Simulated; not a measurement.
# Short convergence ladders for Au (Fm-3m, 1 atom in the cell)

```
CELL_PARAMETERS angstrom
      0.00000     2.03388     2.03388
      2.03388     0.00000     2.03388
      2.03388     2.03388     0.00000
ATOMIC_POSITIONS crystal
  Au 0.00000 0.00000 0.00000
```

Base method: PBEsol, default PAW files made with PBE (plane waves).

Base settings: basis.ecutwfc = 420 eV; kpoints.mp_grid.grid = 14 14 14; hamiltonian.xc = pbesol; hamiltonian.pseudopotentials = {kind: paw} (the program's default PAW files); scf.occupations.method = fermi_dirac; scf.occupations.width = 0.1 eV.

**The width of Gaussian smearing**

In this ladder: kpoints.mp_grid.grid = 23 23 23; scf.occupations.method = gaussian.

Narrow widths need finer meshes than wide ones, so the last steps can hold mesh noise.

```csv
scf.occupations.width,free energy less the last step's (meV/atom),energy extrapolated to zero width less the last step's (meV/atom)
1 eV,-72.66,0.51
0.5 eV,-19.17,-1.81
0.3 eV,-7.64,-1.27
0.2 eV,-3.73,-0.75
0.1 eV,-0.94,-0.20
0.05 eV,0.00,0.00
```

Widest scf.occupations.width that holds the energy extrapolated to zero width within 1 meV/atom of the last step, with all finer ones: 0.2 eV; the step before is off by 1.3 meV/atom.

Widest scf.occupations.width that holds the free energy within 2 meV/atom of the last step, with all finer ones: 0.1 eV; the step before is off by 3.7 meV/atom.

The extrapolation to zero width removes most of the smearing's effect on the energy.

**The width of cold smearing**

In this ladder: kpoints.mp_grid.grid = 23 23 23; scf.occupations.method = cold.

Narrow widths need finer meshes than wide ones, so the last steps can hold mesh noise.

| scf.occupations.width | free energy less the last step's (meV/atom) |
|---|---|
| 0.5 eV | -1.83 |
| 0.3 eV | -1.71 |
| 0.2 eV | -1.15 |
| 0.1 eV | -0.32 |
| 0.05 eV | 0.00 |

Widest scf.occupations.width that holds the free energy within 1 meV/atom of the last step, with all finer ones: 0.1 eV; the step before is off by 1.2 meV/atom.

On the base run: the starting cell has typed, rounded lattice constants, without a prior relaxation at this level. Its lattice was rescaled by up to half a per cent.

Keys are those of the program.
